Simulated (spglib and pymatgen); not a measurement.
Simulated powder pattern, Cu Kα, λ = 1.54184 Å (kinematic, ideal powder, no thermal factors, no anomalous dispersion; the 14 strongest lines at most, above 1 %, up to 2θ = 90°):

```json
[
 {"2θ (°)": "13.61", "I/Imax (%)": "100"},
 {"2θ (°)": "18.58", "I/Imax (%)": "38"},
 {"2θ (°)": "19.65", "I/Imax (%)": "78"},
 {"2θ (°)": "19.99", "I/Imax (%)": "13"},
 {"2θ (°)": "27.17", "I/Imax (%)": "6.9"},
 {"2θ (°)": "27.93", "I/Imax (%)": "30"},
 {"2θ (°)": "29.80", "I/Imax (%)": "24"},
 {"2θ (°)": "34.18", "I/Imax (%)": "7.2"},
 {"2θ (°)": "34.79", "I/Imax (%)": "10"},
 {"2θ (°)": "36.95", "I/Imax (%)": "4.9"},
 {"2θ (°)": "38.80", "I/Imax (%)": "8.2"},
 {"2θ (°)": "48.75", "I/Imax (%)": "5.8"},
 {"2θ (°)": "54.11", "I/Imax (%)": "5.5"},
 {"2θ (°)": "69.36", "I/Imax (%)": "6.1"}
]
```

**Question.** Pick the candidate that matches the pattern.
A) SiO2, Ima2 (No. 46), a = 9.8787 Å, b = 8.5164 Å, c = 5.1014 Å, α = β = γ = 90.00°
B) SiO2, Imma (No. 74), a = 5.2467 Å, b = 9.5535 Å, c = 8.8834 Å, α = β = γ = 90.00°
C) SiO2, Ama2 (No. 40), a = 8.2771 Å, b = 8.8087 Å, c = 4.9620 Å, α = β = γ = 90.00°
D) SiO2, I4/mmm (No. 139), a = b = 8.9441 Å, c = 5.2235 Å, α = β = γ = 90.00°

**Answer.** B, SiO2, Imma (No. 74), a = 5.2467 Å, b = 9.5535 Å, c = 8.8834 Å, α = β = γ = 90.00°

Other candidates: SiO2, DFT-relaxed, Materials Project mp-1179454; SiO2, DFT-relaxed, Materials Project mp-554573; SiO2, DFT-relaxed, Materials Project mp-555251.

The structure is the DFT-relaxed one (GGA, GGA+U or r2SCAN) of Materials Project entry mp-600000. Analysis: spglib and pymatgen, 0.01 Å.
